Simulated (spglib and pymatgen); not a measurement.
YbAgSn: one structure

An unreduced description of a crystal follows.

```
CELL_PARAMETERS angstrom
     -3.53945    11.36280    -0.41010
      7.75504    -9.03515     0.18568
      2.72092    -0.31823    -3.96672
ATOMIC_POSITIONS crystal
  Ag 0.15094 0.57693 0.76338
  Ag 0.48428 0.60422 0.40276
  Ag 0.15094 0.96483 0.37548
  Sn 0.48428 0.95886 0.04812
  Sn 0.48428 0.24958 0.75740
  Sn 0.15094 0.27088 0.06943
  Yb 0.81761 0.43755 0.23609
  Yb 0.81761 0.10535 0.56829
  Yb 0.81761 0.76975 0.90389
```

Question: Find the space group, the conventional cell and the occupied Wyckoff positions.

Answer: Hexagonal, point group -6m2, Pearson symbol hP9; the primitive cell holds 9 atoms. Sites, in one of the equivalent choices of origin:

Space group P-6m2 (No. 187); a = b = 4.821 Å, c = 10.889 Å, α = β = 90.00°, γ = 120.00°

| atom | site | symmetry | x | y | z |
|---|---|---|---|---|---|
| Yb | 1e | -6m2 | 0.6667 | 0.3333 | 0.0000 |
| Yb | 2i | 3m. | 0.6667 | 0.3333 | 0.3322 |
| Ag | 2g | 3m. | 0.0000 | 0.0000 | 0.1940 |
| Ag | 1d | -6m2 | 0.3333 | 0.6667 | 0.5000 |
| Sn | 2h | 3m. | 0.3333 | 0.6667 | 0.1454 |
| Sn | 1b | -6m2 | 0.0000 | 0.0000 | 0.5000 |

Coordinates from mp-11069 of the Materials Project (computed, not measured). Worked out with spglib and pymatgen to 0.01 Å.
